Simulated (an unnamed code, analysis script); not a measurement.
# MnPd: magnetic anisotropy by several levels, part 2 of 2

Which way do the moments of MnPd point, and how firm is the answer?

unnamed code; PBE, PAW set soft_2.

So far. Step 7 (Mesh refined): The run ends antiferromagnetic, with a net moment of 0 μB a cell. Step 8 (Moments along [001], mesh 10×10×10): It ends antiferromagnetic, with 3.82 μB on the largest site. The orbital moment of Mn no. 1 has a size of 0.017 μB.

**9. Moments along [100], mesh 10×10×10**

Level of this step: unnamed-code DFT on spinors with self-consistent spin-orbit coupling, moments typed along an axis; PBE, PAW default (unnamed code).

The input, input.yaml:

```yaml
crystal:
  lattice:
    - [5.754, 0.0, 0.0]
    - [2.877, 2.877, 0.0]
    - [2.877, 0.0, 3.585]
  atoms:
    - { symbol: Mn, position: [0.0, 0.0, 0.0], spin: 3.82, spin_axis: [1.0, 0.0, 0.0] }
    - { symbol: Mn, position: [0.5, 0.0, 0.0], spin: 3.82, spin_axis: [-1.0, 0.0, 0.0] }
    - { symbol: Pd, position: [0.75, 0.5, 0.5] }
    - { symbol: Pd, position: [0.25, 0.5, 0.5] }
kpoints:
  mp_grid: { grid: [10, 10, 10] }
hamiltonian:
  xc: pbe
scf:
  occupations: { method: fermi_dirac, width: 0.05 }
  max_iter: 120
  convergence: { dr2_threshold: 1.0e-08 }
basis:
  ecutwfc: 420.0
magnetization:
  noncollinear: true
  spin_orbit: true
output:
  hubbard: { sites: [{ species: Mn, l: d }, { species: Pd, l: d }] }
checkpoint:
  read: start
  write: ck
  compress: false
  write_wavefunctions: false
  write_every: 100000
```

Command:

```
> dft run input.yaml --threads 1 --pin off --max-ram 2560MiB --backend cpu --events-out ev --progress --plain --runs-dir out
```

Numbers of over 12 decimals in the logs are rounded to 6 here.

The program printed:

```text
[...]
Crystal: 4 atoms, lattice volume = 59.347 Å³
Basis set: ecut = 420 eV, 1175 PW (Γ)
Bands: 80, of which v1, the nominal top of the filled ones, is band 66 counted from 1 (65 counted from 0)
Symmetry: 8 space group operations + 8 with time reversal
[...]
k-points: 171 of 1000
[...]
k-point 170: bands = [... 62 lower, 16.5103, 16.5103, 16.7949, 16.7949, 17.0435, 17.0435, 18.3943, 18.3943, ... 10 higher]
--- Occupation matrices: 4 shells (Löwdin-built; ε = 2.00e-2, provisional) ---
  Mn0 d_3D: site group D4h (4/mmm)
[...]
Mn1 d_3D: site group D4h (4/mmm)
[...]
Pd2 d_4D: site group D4h (4/mmm)
[...]
Pd3 d_4D: site group D4h (4/mmm)
[...]
[key lines of the parts left out:]
SCF converged after 8 iterations
Magnetization: |M| = 0.0000 μB,  M = (+0.0000, -0.0000, -0.0000) μB
Free energy (F): -21748.783519 eV
Fermi energy:    17.409860 eV
```

Wall time 4.3 min (1 thread of Arm Neoverse V1, shared host); peak memory 1.4 GiB.

It ends antiferromagnetic, with 3.82 μB on the largest site, -0.468 meV from the first direction. The orbital moment of Mn no. 1 has a size of 0.019 μB.

**10. Moments along [110], mesh 10×10×10**

input.yaml, the sections that differ from step 9:

```yaml
crystal:
  lattice:
    - [5.754, 0.0, 0.0]
    - [2.877, 2.877, 0.0]
    - [2.877, 0.0, 3.585]
  atoms:
    - { symbol: Mn, position: [0.0, 0.0, 0.0], spin: 3.82, spin_axis: [0.707107, 0.707107, 0.0] }
    - { symbol: Mn, position: [0.5, 0.0, 0.0], spin: 3.82, spin_axis: [-0.707107, -0.707107, 0.0] }
    - { symbol: Pd, position: [0.75, 0.5, 0.5] }
    - { symbol: Pd, position: [0.25, 0.5, 0.5] }
# kpoints, hamiltonian, scf, basis, magnetization, output, checkpoint: as in step 9
```

The program printed:

```text
[...]
Crystal: 4 atoms, lattice volume = 59.347 Å³
Basis set: ecut = 420 eV, 1175 PW (Γ)
Bands: 80, of which v1, the nominal top of the filled ones, is band 66 counted from 1 (65 counted from 0)
Symmetry: 8 space group operations + 8 with time reversal
[...]
k-points: 171 of 1000
[...]
k-point 170: bands = [... 62 lower, 16.2843, 16.2843, 16.8231, 16.8231, 17.4270, 17.4270, 18.4457, 18.4457, ... 10 higher]
--- Occupation matrices: 4 shells (Löwdin-built; ε = 2.00e-2, provisional) ---
  Mn0 d_3D: site group D4h (4/mmm)
[...]
Mn1 d_3D: site group D4h (4/mmm)
[...]
Pd2 d_4D: site group D4h (4/mmm)
[...]
Pd3 d_4D: site group D4h (4/mmm)
[...]
[key lines of the parts left out:]
SCF converged after 8 iterations
Magnetization: |M| = 0.0000 μB,  M = (+0.0000, -0.0000, -0.0000) μB
Free energy (F): -21748.783519 eV
Fermi energy:    17.409857 eV
```

Wall time 4.3 min (1 thread); peak memory 1.4 GiB.

It ends antiferromagnetic, with 3.82 μB on the largest site, -0.468 meV from the first direction. The orbital moment of Mn no. 1 has a size of 0.019 μB.

**11. Moments along [001], mesh 13×13×13**

The anisotropy is a small difference of large sums over k, so the mesh is changed to 13×13×13.

input.yaml, the sections that differ from step 10:

```yaml
crystal:
  lattice:
    - [5.754, 0.0, 0.0]
    - [2.877, 2.877, 0.0]
    - [2.877, 0.0, 3.585]
  atoms:
    - { symbol: Mn, position: [0.0, 0.0, 0.0], spin: 3.82, spin_axis: [0.0, 0.0, 1.0] }
    - { symbol: Mn, position: [0.5, 0.0, 0.0], spin: 3.82, spin_axis: [0.0, 0.0, -1.0] }
    - { symbol: Pd, position: [0.75, 0.5, 0.5] }
    - { symbol: Pd, position: [0.25, 0.5, 0.5] }
kpoints:
  mp_grid: { grid: [13, 13, 13] }
# hamiltonian, scf, basis, magnetization, output, checkpoint: as in step 10
```

The program printed:

```text
[...]
Crystal: 4 atoms, lattice volume = 59.347 Å³
Basis set: ecut = 420 eV, 1175 PW (Γ)
Bands: 80, of which v1, the nominal top of the filled ones, is band 66 counted from 1 (65 counted from 0)
Symmetry: 16 space group operations + 16 with time reversal
[...]
k-points: 196 of 2197
[...]
k-point 195: bands = [... 62 lower, 16.2653, 16.2653, 16.8273, 16.8273, 17.2988, 17.2988, 18.4110, 18.4110, ... 10 higher]
--- Occupation matrices: 4 shells (Löwdin-built; ε = 2.00e-2, provisional) ---
  Mn0 d_3D: site group D4h (4/mmm)
[...]
Mn1 d_3D: site group D4h (4/mmm)
[...]
Pd2 d_4D: site group D4h (4/mmm)
[...]
Pd3 d_4D: site group D4h (4/mmm)
[...]
[key lines of the parts left out:]
SCF converged after 8 iterations
Magnetization: |M| = 0.0000 μB,  M = (-0.0000, -0.0000, +0.0000) μB
Free energy (F): -21748.785233 eV
Fermi energy:    17.412342 eV
```

The job ended after 5 min (1 thread; peak memory 1.6 GiB).

It ends antiferromagnetic, with 3.82 μB on the largest site. The orbital moment of Mn no. 1 has a size of 0.017 μB.

The spin–orbit runs not shown (2) differ from those above in the direction alone.

**12. Other settings**

A test of how the program answers to a changed input.

input.yaml, the sections that differ from step 11:

```yaml
kpoints:
  mp_grid: { grid: [10, 10, 10] }
scf:
  occupations: { method: fermi_dirac, width: 0.05 }
  max_iter: 50
  convergence: { dr2_threshold: 1.0e-08 }
magnetization:
  noncollinear: true
  spin_orbit: true
  magnetic_field: 300
# crystal, hamiltonian, basis, output: as in step 11
# checkpoint: removed
```

Command:

```
> dft run input.yaml --threads 2 --pin off --max-ram 5120MiB --backend cpu --events-out ev --progress --plain --runs-dir out
```

The program printed:

```text
Error: inconsistent input (magnetization.magnetic_field, magnetization.noncollinear): is one number, which names no direction under noncollinear: true — type the three Cartesian components in T, for example [0, 0, 100]
```

It took 0.02 s on 2 threads; peak memory 0.032 GiB.

The run ended with an error.

The program's message: “Error: inconsistent input (magnetization.magnetic_field, magnetization.noncollinear): is one number, which names no direction under noncollinear: true — type the three Cartesian components in T, for e …”

The change that led to it: magnetization = {"magnetic_field": 300}.

**13. A run with settings changed**

A test of how the program answers to a changed input.

Edit input.yaml of step 12 so:

```diff
@@ -11,3 +11,3 @@
 kpoints:
-  mp_grid: { grid: [10, 10, 10] }
+  mp_grid: { grid: [10, 10, 10], shift: [0.5, 0.5, 0.5] }
 hamiltonian:
@@ -16,3 +16,3 @@
   occupations: { method: fermi_dirac, width: 0.05 }
-  max_iter: 50
+  max_iter: 120
   convergence: { dr2_threshold: 1.0e-08 }
@@ -23,3 +23,2 @@
   spin_orbit: true
-  magnetic_field: 300
 output:
```

The program printed:

```text
Warning: crystal.symmetry: narrowed to the stabiliser of the k-point mesh — unitary ops 16 → 4, anti-unitary 16 → 4; excluded 24 operations that carry a point of the 10×10×10 mesh (shift [0.5, 0.5, 0.5]) off the mesh (the run samples exactly the mesh kpoints.mp_grid names, as under crystal.symmetry.detect: false, and its converged state has the mesh's symmetry, not the crystal's; ε∞, the Born charges and the force co [...]
[...]
Crystal: 4 atoms, lattice volume = 59.347 Å³
Basis set: ecut = 420 eV, 1175 PW (Γ)
Bands: 80, of which v1, the nominal top of the filled ones, is band 66 counted from 1 (65 counted from 0)
Symmetry: 4 space group operations + 4 with time reversal
k-points: 275 of 1000
Projection manifold: j_resolved (fully-relativistic pseudo-atomic orbitals)
[...]
Starting moments: Σ|m| = 7.64 μB on 2 of 4 sites
[...]
SCF iter   1: F=—  HF=-21761.566161 eV  |F-HF|=—  |Δ(HF+E_count)|=         —  Δρ=5.12e-1  dr2=2.36e2  dr2_m=8.53e0  ethr=3.10e-3  |M|=3.51e-16 ∫|m|=3.54e0 μB  |m|>n=0.0e0 m-floor=0.0e0 τ_xc=0.0e0 mc-row=0.0e0  β_m=0.30  ⟨swp⟩=8.5  Hψ=108222  notcnv=0  defer=48
[...]
SCF iter   5: F=—  HF=-21748.460322 eV  |F-HF|=—  |Δ(HF+E_count)|=   2.65e-2  Δρ=1.91e-2  dr2=2.21e-1  dr2_m=4.97e-2  ethr=7.11e-4  |M|=1.63e-15 ∫|m|=7.85e0 μB  |m|>n=0.0e0 m-floor=0.0e0 τ_xc=1.1e-2 mc-row=0.0e0  β_m=0.30  ⟨swp⟩=3.1  Hψ=36444  notcnv=0  defer=780
[...]
spin-set hold released at iteration 5 (site moments contracting): the magnetisation degrees of freedom join the quasi-Newton model from the next iteration; the mixer history was flushed
SCF iter   6: F=—  HF=-21748.603941 eV  |F-HF|=—  |Δ(HF+E_count)|=   1.44e-1  Δρ=1.77e-2  dr2=2.24e-2  dr2_m=4.26e-2  ethr=3.35e-4  |M|=5.27e-16 ∫|m|=7.89e0 μB  |m|>n=0.0e0 m-floor=0.0e0 τ_xc=9.7e-3 mc-row=0.0e0  β_m=0.64  ⟨swp⟩=2.2  Hψ=27921  notcnv=0  defer=756
[...]
SCF iter  14: F=-21748.784891 eV  HF=-21748.784891 eV  |F-HF|=9.39e-10  |Δ(HF+E_count)|=   8.32e-9  Δρ=1.25e-6  dr2=1.58e-9  dr2_m=5.21e-11  ethr=1.52e-11  |M|=1.32e-16 ∫|m|=8.10e0 μB  |m|>n=0.0e0 m-floor=0.0e0 τ_xc=7.7e-3 mc-row=0.0e0  ⟨swp⟩=8.0  Hψ=72052  notcnv=0
SCF 1 converged in 14 iterations: F = -21748.784891 eV  dr2 = 1.58e-9
[...]
SCF converged after 14 iterations
Magnetization: |M| = 0.0000 μB,  M = (+0.0000, -0.0000, -0.0000) μB
Absolute magnetization: 8.1262 μB (∫|m|, with the PAW one-centre terms)
  site 0: m = (+0.0000, +0.0000, +3.8199) μB, |m| = 3.8199 μB  (R = 1.12 Å)
  site 1: m = (-0.0000, -0.0000, -3.8199) μB, |m| = 3.8199 μB  (R = 1.12 Å)
  site 2: m = (-0.0000, -0.0000, -0.0000) μB, |m| = 0.0000 μB  (R = 1.12 Å)
  site 3: m = (+0.0000, +0.0000, +0.0000) μB, |m| = 0.0000 μB  (R = 1.12 Å)
Free energy (F): -21748.784891 eV
[...]
Internal energy: -21748.772182 eV  (E = F + TS)
E sigma→0 (E₀):  -21748.778537 eV
Entropy (-TS):   -0.012709 eV (-3.177 meV/atom)
Fermi energy:    17.408463 eV
[...]
--- Band table (eV; the first three rows and the last of 275) ---
  k-point 0: bands = [... 62 lower, 16.7932, 16.7932, 18.4202, 18.4202, 18.6076, 18.6076, 18.7042, 18.7042, ... 10 higher]
  k-point 1: bands = [... 62 lower, 16.7908, 16.7908, 18.3900, 18.3900, 18.5407, 18.5407, 18.6050, 18.6050, ... 10 higher]
  k-point 2: bands = [... 62 lower, 16.7832, 16.7832, 18.1560, 18.1560, 18.3851, 18.3851, 18.5600, 18.5600, ... 10 higher]
  k-point 274: bands = [... 62 lower, 16.3746, 16.3746, 16.8182, 16.8182, 17.8821, 17.8821, 18.3179, 18.3179, ... 10 higher]
--- Occupation matrices: 4 shells (Löwdin-built; ε = 2.00e-2, provisional) ---
  Mn0 d_3D: site group D4h (4/mmm)
[...]
Mn1 d_3D: site group D4h (4/mmm)
[...]
Pd2 d_4D: site group D4h (4/mmm)
[...]
Pd3 d_4D: site group D4h (4/mmm)
[...]
```

Run time: 5.3 min. Hardware: 2 threads; peak memory 2.1 GiB.

Against the run that it repeats: kpoints.mp_grid.shift to [0.5, 0.5, 0.5].

The net spin moment of the cell is 0 μB, against 0 μB in the run that it repeats (step 8), and the free energy moves by -0.46 meV an atom.

**14. Side runs that gave no result**

| changed | outcome |
| --- | --- |
| scf.mixing | cut off at the time limit |

**15. Levels side by side**

Directions (Cartesian, up to a sign that does not matter): [001] = (0, 0, 1); [100] = (1, 0, 0); [110] = (0.707, 0.707, 0).

Energies by direction:

| method | basis | mesh | smearing (eV) | E [001] (meV/cell) | E [100] (meV/cell) | E [110] (meV/cell) | cost of the runs that converged (core minutes) |
| --- | --- | --- | --- | --- | --- | --- | --- |
| self-consistent | PAW | 10x10x10 | 0.05 | 0 | -0.4683 | -0.4682 | 11.3 |
| self-consistent | PAW | 13x13x13 | 0.05 | 0 | -0.4717 | -0.4714 | 22.58 |

Atoms are numbered from 1 in the order of the input (the log counts from 0); those that repeat these sizes, with either sign, are left out. Spin and orbital moments of the d and f shells:

| method | basis | mesh | direction | atom | shell spin along it (μB) | orbital moment along it (μB) |
| --- | --- | --- | --- | --- | --- | --- |
| self-consistent | PAW | 10x10x10 | [001] | Mn no. 1 | 3.978 | 0.0171 |
| self-consistent | PAW | 10x10x10 | [100] | Mn no. 1 | 3.978 | 0.0192 |
| self-consistent | PAW | 10x10x10 | [110] | Mn no. 1 | 3.978 | 0.0192 |
| self-consistent | PAW | 13x13x13 | [001] | Mn no. 1 | 3.98 | 0.017 |
| self-consistent | PAW | 13x13x13 | [100] | Mn no. 1 | 3.98 | 0.0191 |
| self-consistent | PAW | 13x13x13 | [110] | Mn no. 1 | 3.98 | 0.0191 |

**16. Results**

| Quantity | Value |
| --- | --- |
| easy direction among those tried, spin–orbit part | [100] and [110] (alike) |
| hardest less easiest direction, mesh 13x13x13 | 0.472 meV a cell of 4 atoms |
| orbital moment of Mn no. 1 along its axis, moments [100] | 0.0191 μB |

The easy direction among those tried is [100] and [110], by 0.472 meV a cell against the hardest one tried, on the mesh 13x13x13. The meshes agree on the spin–orbit part's easy direction. E([100]) − E([001]) runs from -0.472 to -0.468 meV over the levels, while their cost spans 11 to 23 core minutes. On Mn no. 1 the orbital moment's part along the typed axis, for moments [100], is parallel to the spin, 0.48 % of it. Only a few collinear orders of small cells were compared at the start, and the real order can be another. Magnetic dipole terms are not in these energies. Point dipoles of the size of the site spins add 0.087 meV for «[100]» and 0.087 meV for «[110]» against «[001]», which leaves the lowest direction as it is. Energies are free energies at a smearing of 0.05 eV, and with partly filled levels differences shift, at times strongly, as the smearing goes to zero.

[Logs and program files are shortened in this print: banners, set-up blocks, solver, clock and traceback lines can be left out without a mark of their own.]

[Logs are printed without paths, hosts, clocks, repeated set-up lines and the standing remarks that a program may print on its own settings, such as how far it seeks lower states.]

[Hosts, paths, dates, database ids (printed as entryN), source tags and the programs' standing remarks are cut or masked in the printed files.]
